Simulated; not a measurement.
```cif
data_Co12Ge4
_chemical_formula_sum 'Ge4 Co12'
_space_group_name_H-M_alt 'Fm-3m'
_space_group_IT_number 225
_space_group_name_Hall '-F 4 2 3'
_cell_length_a 5.69082
_cell_length_b 5.69082
_cell_length_c 5.69082
_cell_angle_alpha 90.000
_cell_angle_beta 90.000
_cell_angle_gamma 90.000
loop_
_atom_site_label
_atom_site_type_symbol
_atom_site_symmetry_multiplicity
_atom_site_Wyckoff_symbol
_atom_site_fract_x
_atom_site_fract_y
_atom_site_fract_z
_atom_site_occupancy
Ge1 Ge 4 a 0.00000 0.00000 0.00000 1
Co1 Co 4 b 0.50000 0.50000 0.50000 1
Co2 Co 8 c 0.25000 0.25000 0.25000 1
```

**Question.** Compute the powder pattern for Mo Kα radiation (λ = 0.71073 Å).

**Answer.** Simulated powder pattern, Mo Kα, λ = 0.71073 Å (kinematic, ideal powder, no thermal factors, no anomalous dispersion; the 30 strongest lines at most, above 1 %, up to 2θ = 45°):

| 2θ (°) | d (Å) | I/Imax (%) | hkl |
|---|---|---|---|
| 20.35 | 2.012 | 100 | (220) |
| 28.93 | 1.423 | 17 | (400) |
| 35.63 | 1.162 | 32 | (422) |
| 41.37 | 1.006 | 9.2 | (440) |

The structure was relaxed: PBE, magnetic, in a state not proven the lowest, no dispersion term. This is a model phase: the elements were set into a structure type, and it need not exist. (spglib and pymatgen; tolerance 0.01 Å.)
